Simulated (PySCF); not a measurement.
Gas-phase reaction: 2 Al(CH3)3 + CH3 → 2 AlH(CH3)2 + C3H7 (i-propyl)

Energies from PySCF, thermal terms from the rigid-rotor harmonic-oscillator model, ideal gas at 1 bar. † marks an energy on the PBE0/def2-TZVP geometry and frequencies; other levels use their own. MP2 freezes the core. Open shells (unrestricted): CH3 (multiplicity 2), C3H7 (i-propyl) (multiplicity 2); the rest are closed-shell singlets. AlH(CH3)2: computed as isolated molecules; such fragments, hydroxides, amides, oligomers or adducts are transient or little studied in the gas. MP2 isn't extrapolated to the basis-set limit.

MP2/def2-SVP† gives ΔH°(298 K) = 49 kJ.

Problem. What do ωB97X-V/def2-TZVP†, PBE0/def2-SVP†, PBE0/def2-TZVP give?

Solution. ωB97X-V/def2-TZVP†: 55 kJ; PBE0/def2-SVP†: 41 kJ; PBE0/def2-TZVP: 56 kJ. For scale, ΔH°(298 K) is 49 kJ at this level, 64 kJ at ωB97M-V/def2-TZVP†, and runs from 36 to 76 kJ over the 18 levels computed.
